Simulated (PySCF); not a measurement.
A run for PySCF: D3(BJ) and D4 dispersion corrections on C3H6OSi (SMILES C1=CO[SiH2]C1).

```python
from pyscf import gto
from pyscf.dispersion import dftd3, dftd4

mol = gto.M(
    atom='''
    C     1.04607410   -0.66039991   -0.07658082
    C     1.31322886    0.61877373   -0.33513470
    O     0.28856875    1.53937118   -0.30509894
    Si   -1.15175530    0.74674137    0.08096950
    C    -0.40307453   -0.98343894    0.23382505
    H     1.81847865   -1.41647241   -0.08874668
    H     2.27932144    1.04013754   -0.57574485
    H    -1.71428923    1.30931511    1.32824104
    H    -2.12963610    0.92259691   -1.01513683
    H    -0.52213619   -1.41744113    1.22987424
    H    -0.82478048   -1.69918345   -0.47646703
    ''',
    basis='def2-svp',
    charge=0, spin=0, verbose=0, max_memory=1800)
d3, d4 = {}, {}
for xc in ['hf', 'pbe', 'blyp', 'revpbe', 'tpss', 'r2scan', 'b3lyp', 'pbe0', 'bhlyp', 'camb3lyp', 'b2plyp']:
    d3[xc] = float(dftd3.DFTD3Dispersion(mol, xc=xc, version='d3bj', atm=False).get_dispersion()['energy'])
    print(f'D3(BJ) {xc:10s} {d3[xc]:14.8f} Eh')
for xc in ['hf', 'pbe', 'blyp', 'revpbe', 'tpss', 'r2scan', 'b3lyp', 'pbe0', 'bhlyp', 'camb3lyp', 'b2plyp']:
    d4[xc] = float(dftd4.DFTD4Dispersion(mol, xc={'camb3lyp': 'cam-b3lyp'}.get(xc, xc), atm=True).get_dispersion()['energy'])
    print(f'D4     {xc:10s} {d4[xc]:14.8f} Eh')
```

It printed:

```
D3(BJ) hf            -0.07506005 Eh
D3(BJ) pbe           -0.00904957 Eh
D3(BJ) blyp          -0.01957860 Eh
D3(BJ) revpbe        -0.02286518 Eh
D3(BJ) tpss          -0.01144664 Eh
D3(BJ) r2scan        -0.00247342 Eh
D3(BJ) b3lyp         -0.01604003 Eh
D3(BJ) pbe0          -0.00785355 Eh
D3(BJ) bhlyp         -0.01276622 Eh
D3(BJ) camb3lyp      -0.00714624 Eh
D3(BJ) b2plyp        -0.00753222 Eh
D4     hf            -0.03422433 Eh
D4     pbe           -0.00915480 Eh
D4     blyp          -0.02052523 Eh
D4     revpbe        -0.02970499 Eh
D4     tpss          -0.01238250 Eh
D4     r2scan        -0.00219037 Eh
D4     b3lyp         -0.01479108 Eh
D4     pbe0          -0.00764858 Eh
D4     bhlyp         -0.01090320 Eh
D4     camb3lyp      -0.00768915 Eh
D4     b2plyp        -0.00635252 Eh
```

The run finished.

Cost: roughly 0.04 core-seconds.
